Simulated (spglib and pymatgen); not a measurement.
```
Zr4Co7Ge6
1.0
   -3.91192     3.91192     3.91192
    3.91192    -3.91192     3.91192
    3.91192     3.91192    -3.91192
Zr Co Ge
4 7 6
Direct
  0.00000   0.50000   0.00000
  0.50000   0.50000   0.50000
  0.50000   0.00000   0.00000
  0.00000   0.00000   0.50000
  0.00000   0.00000   0.00000
  0.75000   0.25000   0.50000
  0.25000   0.75000   0.50000
  0.50000   0.75000   0.25000
  0.50000   0.25000   0.75000
  0.25000   0.50000   0.75000
  0.75000   0.50000   0.25000
  0.31997   0.00000   0.31997
  0.68003   0.00000   0.68003
  0.00000   0.68003   0.68003
  0.00000   0.31997   0.31997
  0.31997   0.31997   0.00000
  0.68003   0.68003   0.00000
```

Q: Give the reciprocal lattice vectors (with 2π) and the volume of the Brillouin zone.

A: rows in 1/Å:
```
0.0000  0.8031  0.8031
0.8031  0.0000  0.8031
0.8031  0.8031  0.0000
```

Zone volume 1.036 Å⁻³.

Q: Reduce the Γ-centred 8×8×8 Monkhorst–Pack mesh by symmetry and time reversal: how many points are left?

A: 29 of 512.

Coordinates from mp-18135 of the Materials Project (computed, not measured). By spglib and pymatgen, symprec 0.01 Å.
